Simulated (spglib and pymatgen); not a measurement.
TmCuSn in P6₃/mmc

Space group P6₃/mmc (No. 194); a = 4.457 Å, b = 4.457 Å, c = 7.279 Å, α = 90.00°, β = 90.00°, γ = 120.00°

```csv
atom,site,symmetry,x,y,z
Tm,2a,-3m.,0.0000,0.0000,0.0000
Cu,2c,-6m2,0.3333,0.6667,0.2500
Sn,2d,-6m2,0.6667,0.3333,0.2500
```

The cell is strained by +3 % along [110]; perpendicular directions and fractional coordinates are kept.

Problem. What space group results, and how do the sites split?

Solution. Orthorhombic, point group mmm (order 8, from 24), Pearson symbol oS12. (No energy is implied.) Sites in one of the equivalent settings:

Space group Cmcm (No. 63); a = 4.591 Å, b = 7.721 Å, c = 7.279 Å, α = β = γ = 90.00°

| atom | site | symmetry | x | y | z |
|---|---|---|---|---|---|
| Tm | 4a | 2/m.. | 0.0000 | 0.0000 | 0.0000 |
| Cu | 4c | m2m | 0.0000 | 0.6667 | 0.2500 |
| Sn | 4c | m2m | 0.0000 | 0.3333 | 0.2500 |

Structure: Materials Project mp-1077167, relaxed with DFT. By spglib and pymatgen, symprec 0.01 Å.
